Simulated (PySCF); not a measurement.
Gas-phase reaction: 2 TiCl4.NH3 + 2 N ⇌ 2 TiCl3NH2 + Cl2 + 2 NH

Method: PySCF energies plus ideal-gas RRHO corrections (1 bar). † marks an energy on the PBE0/def2-TZVP geometry and frequencies. CCSD(T) freezes the core. Open shells (unrestricted): N (multiplicity 4), NH (multiplicity 3); the rest are closed-shell singlets. Adducts (TiCl4.NH3) have no counterpoise correction, and HF, PBE, BLYP, B3LYP and PBE0 lack dispersion. TiCl4.NH3, TiCl3NH2: computed as isolated molecules; such fragments, hydroxides, amides, oligomers or adducts are transient or little studied in the gas. CCSD(T) isn't extrapolated to the basis-set limit. Warning, large T1 diagnostic: TiCl3NH2, TiCl4.NH3 (CCSD(T)/def2-SVP†).

CCSD(T)/def2-SVP† gives ΔH°(298 K) = 305 kJ.

**Question.** What do ωB97M-V/def2-TZVP†, PBE0/def2-SVP†, PBE0/def2-QZVP† give?

**Answer.** ωB97M-V/def2-TZVP†: 185 kJ; PBE0/def2-SVP†: 212 kJ; PBE0/def2-QZVP†: 152 kJ. For scale, ΔH°(298 K) is 305 kJ at this level, 185 kJ at ωB97M-V/def2-TZVP†, and runs from 84 to 339 kJ over the 17 levels computed.
